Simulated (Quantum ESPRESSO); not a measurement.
Quantum ESPRESSO 7.5, DFT, PBE, plane waves, PseudoDojo 0.5 standard norm-conserving PBE (local tails restored to the Coulomb form): fcc Al, atoms displaced (Al28), 28 atoms. Basis and mesh were picked for this test and aren't claimed converged.

```json
{
 "cell": "4.05, 4.05, 28.35 Å; 90, 90, 90°",
 "distance_to_the_nearest_atom": "2.78 to 2.84 Å",
 "task": "scf",
 "k mesh": "3×3×1",
 "ecutwfc": "40 Ry",
 "ecutrho": "160 Ry",
 "occupations": "smearing",
 "smearing": "mv",
 "degauss": "0.02 Ry",
 "conv_thr": "2.8e-08 Ry",
 "tprnfor": "true",
 "tstress": "false",
 "k-point pools (-nk)": "2",
 "diagonalization": "david (default)",
 "k-points computed": "5",
 "bands": "50",
 "electrons": "84",
 "G-vectors of the density": "107411",
 "FFT grid": "32×32×216"
}
```

One run each.

All on 8 ranks. Base settings, kept where nothing else is said: mixing_mode = plain (default), mixing_beta = 0.7 (default), mixing_ndim = 8 (default). The settings tried:
- mixing_beta = 0.4
- mixing_mode = TF, mixing_beta = 1
- mixing_mode = local-TF
- mixing_ndim = 16
- mixing_mode = local-TF, mixing_beta = 0.2
- mixing_beta = 0.2
- mixing_mode = TF, mixing_beta = 0.1
- mixing_ndim = 4
- mixing_mode = TF
- mixing_beta = 0.1
- the base settings
- mixing_mode = local-TF, mixing_beta = 0.1
- mixing_mode = TF, mixing_beta = 0.2
- mixing_mode = local-TF, mixing_beta = 0.4
- mixing_beta = 1
- mixing_ndim = 2
- mixing_mode = TF, mixing_beta = 0.4

**Question.** Predict which of these converge in the fewest SCF iterations.

**Answer.** Fewest SCF iterations, with those close behind: mixing_mode = TF (12); mixing_mode = TF, mixing_beta = 1 (13); mixing_mode = local-TF, mixing_beta = 0.4 (15). Most among those that reach the base run's result: mixing_mode = local-TF, mixing_beta = 0.1 (32); mixing_beta = 1 (32). No count from: mixing_ndim = 2 (unfinished when stopped at the time that we allowed, after 47 SCF iterations); mixing_ndim = 4 (unfinished when stopped at the time that we allowed, after 71 SCF iterations). All the others converged.

```json
[
 {"setting": "mixing_mode = TF", "SCF iterations": "12", "end": "converged"},
 {"setting": "mixing_mode = TF, mixing_beta = 1", "SCF iterations": "13", "end": "converged"},
 {"setting": "mixing_mode = local-TF, mixing_beta = 0.4", "SCF iterations": "15", "end": "converged"},
 {"setting": "mixing_mode = local-TF", "SCF iterations": "16", "end": "converged"},
 {"setting": "mixing_mode = local-TF, mixing_beta = 0.2", "SCF iterations": "17", "end": "converged"},
 {"setting": "mixing_ndim = 16", "SCF iterations": "19", "end": "converged"},
 {"setting": "mixing_mode = TF, mixing_beta = 0.1", "SCF iterations": "20", "end": "converged"},
 {"setting": "mixing_beta = 0.2", "SCF iterations": "21", "end": "converged"},
 {"setting": "mixing_beta = 0.4", "SCF iterations": "21", "end": "converged"},
 {"setting": "mixing_mode = TF, mixing_beta = 0.4", "SCF iterations": "21", "end": "converged"},
 {"setting": "mixing_mode = TF, mixing_beta = 0.2", "SCF iterations": "22", "end": "converged"},
 {"setting": "the base settings", "SCF iterations": "27", "end": "converged"},
 {"setting": "mixing_beta = 0.1", "SCF iterations": "27", "end": "converged"},
 {"setting": "mixing_beta = 1", "SCF iterations": "32", "end": "converged"},
 {"setting": "mixing_mode = local-TF, mixing_beta = 0.1", "SCF iterations": "32", "end": "converged"}
]
```
